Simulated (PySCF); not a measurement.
Gas-phase reaction: GaCl + 2 HCl → GaH₂Cl + 2 Cl

Computed with PySCF (xtb for GFN2) and rigid-rotor harmonic-oscillator thermochemistry at 1 bar. † marks an energy on the PBE0/def2-TZVP geometry and frequencies; other levels use their own. 6-31G* has spherical d functions here. Open shells (unrestricted): Cl (multiplicity 2); the rest are closed-shell singlets. GFN2 has no spin-polarisation term. Spin-orbit splitting is ignored; it lowers the true energy and changes the entropy of Cl. B3LYP is the form with VWN-RPA correlation. Ga: all electrons, no relativistic terms. GaH₂Cl: computed as isolated molecules; such fragments, hydroxides, amides, oligomers or adducts are transient or little studied in the gas.

| level | ΔH°(298 K), kJ |
|---|---|
| B3LYP/def2-TZVP† | 424 |
| BLYP/def2-TZVP† | (withheld) |
| GFN2-xTB | 426 |
| HF/6-31G* | 235 |
| PBE/def2-TZVP† | (withheld) |
| ωB97M-V/def2-TZVP† | (withheld) |

**Question.** Complete the blanks.

**Answer.** 
- BLYP/def2-TZVP†, ΔH°(298 K), kJ: 439
- PBE/def2-TZVP†, ΔH°(298 K), kJ: 449
- ωB97M-V/def2-TZVP†, ΔH°(298 K), kJ: 431
